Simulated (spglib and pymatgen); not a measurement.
Space group Fmmm (No. 69); a = 3.765 Å, b = 12.021 Å, c = 20.101 Å, α = β = γ = 90.00°

```csv
atom,site,symmetry,x,y,z
V,16m,m..,0.0000,0.1478,0.1830
V,8h,m2m,0.0000,0.1494,0.0000
O,16m,m..,0.0000,0.1521,0.0992
O,8h,m2m,0.0000,0.3202,0.0000
O,16m,m..,0.0000,0.1775,0.2978
O,8i,mm2,0.0000,0.0000,0.1977
O,4a,mmm,0.0000,0.0000,0.0000
```

Task: What layers does a cut along (010) meet, and what is the surface unit cell?

Result: Surface mesh 3.765 Å × 10.225 Å, angle 100.6°, area 37.84 Å². The stacking repeats (up to a lateral shift) every 6.010 Å. Layers (atoms within 0.1 Å grouped), per mesh:

```tsv
layer	height (Å)	atoms	gap to next (Å)
1	0.02	V3 O2	0.34
2	0.37	O3	1.72
3	2.09	O3	0.34
4	2.43	O2 V3	1.80
5	4.23	O3	1.80
```

Structure: Materials Project mp-554064, relaxed with DFT. (spglib and pymatgen; tolerance 0.01 Å.)
